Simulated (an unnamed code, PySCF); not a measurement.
Isomers of C3H6OSi: 1 is C1=CO[SiH2]C1, 2 is O(CC#C)[SiH3]; one conformer of each (the lowest of an xTB search), B3LYP-D3(BJ)/def2-TZVP minima.
Isomer 1 (charge 0, multiplicity 1, Z-matrix in Å and degrees):
```
C
H 1 1.0930
H 1 1.0930 2 106.87
C 1 1.5168 2 112.03 3 123.06
C 4 1.3321 1 115.84 2 119.96
O 5 1.3778 4 119.22 1 0.01
H 4 1.0809 5 121.75 6 -179.99
H 5 1.0811 4 126.63 7 -0.02
Si 6 1.6887 5 109.01 8 -179.99
H 9 1.4794 6 109.79 5 120.01
H 9 1.4794 10 109.15 6 -120.39
```
Isomer 2 (charge 0, multiplicity 1, Z-matrix in Å and degrees):
```
O
C 1 1.4203
H 2 1.0970 1 110.27
H 2 1.0970 3 107.35 1 120.21
C 2 1.4567 3 109.12 4 118.10
C 5 1.1985 4 149.63 2 -177.98
H 6 1.0623 4 160.86 2 -179.54
Si 1 1.6501 2 123.20 3 60.14
H 8 1.4745 1 106.23 2 179.77
H 8 1.4849 9 110.64 1 -120.17
H 8 1.4849 9 110.67 10 -119.70
```

No zero-point or thermal terms.

Correlated levels freeze the cores. Rows in 6-31G* carry no dispersion term and start afresh at each structure (6-31G* with six Cartesian d functions). MP2/6-31G* freezes PySCF's default core.

Codes used: the unnamed code with Gaussian orbitals; PySCF for 6-31G* rows.

Q: What is the computed electronic energy of isomer 2 less that of isomer 1 (B2PLYP/def2-TZVPP)?

A: 41.6 kcal/mol

Q: Estimate the electronic energy of isomer 2 less that of isomer 1 that MP2/6-31G* returns for this input.

A: 44.0 kcal/mol

Q: Predict the electronic energy of isomer 2 less that of isomer 1 from BP86/6-31G*.

A: 48.7 kcal/mol
